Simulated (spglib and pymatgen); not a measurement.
This cell was written in a non-standard basis with a shifted origin.

```
Be2Mo
1.0
    3.87147     5.34305     8.29383
    1.22049     4.26345     0.25203
   -2.10604     2.75253     2.77818
Be Mo
8 4
Direct
  0.23132   0.70238   0.11390
  0.23132   0.21151   0.60477
  0.73132   0.03267   0.44419
  0.98132   0.12209   0.02448
  0.23132   0.70238   0.60477
  0.73132   0.54180   0.44419
  0.73132   0.54180   0.93506
  0.48132   0.62209   0.52448
  0.54434   0.22574   0.12812
  0.04434   0.39240   0.29479
  0.41830   0.01844   0.92083
  0.91830   0.85178   0.75416
```

Reduce this cell to its standard setting and name the space group.

Hexagonal, point group 6/mmm, Pearson symbol hP12; the primitive cell holds 12 atoms. Sites, in one of the equivalent choices of origin:

Space group P6₃/mmc (No. 194); a = 4.4419 Å, b = 4.4419 Å, c = 7.2893 Å, α = 90.00°, β = 90.00°, γ = 120.00°

| atom | site | symmetry | x | y | z |
|---|---|---|---|---|---|
| Be | 2a | -3m. | 0.0000 | 0.0000 | 0.0000 |
| Be | 6h | mm2 | 0.3394 | 0.1697 | 0.2500 |
| Mo | 4f | 3m. | 0.3333 | 0.6667 | 0.0630 |

The structure is the DFT-relaxed one (GGA, GGA+U or r2SCAN) of Materials Project entry mp-1677. By spglib and pymatgen, symprec 0.01 Å.
